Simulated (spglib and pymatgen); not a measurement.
```yaml
crystal:
  lattice:
    - [-2.03910, 2.03910, 5.28709]
    - [2.03910, -2.03910, 5.28709]
    - [2.03910, 2.03910, -5.28709]
  atoms:
    - { symbol: Pr, position: [0.00000, 0.00000, 0.00000] }
    - { symbol: Mn, position: [0.25000, 0.75000, 0.50000] }
    - { symbol: Co, position: [0.75000, 0.25000, 0.50000] }
    - { symbol: Ge, position: [0.62529, 0.62529, 0.00000] }
    - { symbol: Ge, position: [0.37471, 0.37471, 0.00000] }
```

Q: Write the same structure as an XYZ file.

A: 
```xyz
5
Lattice="-2.0391 2.0391 5.2871 2.0391 -2.0391 5.2871 2.0391 2.0391 -5.2871" Properties=species:S:1:pos:R:3 pbc="T T T"
Pr     0.0000     0.0000     0.0000
Mn     2.0391     0.0000     2.6435
Co     0.0000     2.0391     2.6435
Ge     0.0000     0.0000     6.6119
Ge     0.0000     0.0000     3.9623
```

Coordinates from mp-1219804 of the Materials Project (computed, not measured). By spglib and pymatgen, symprec 0.01 Å.
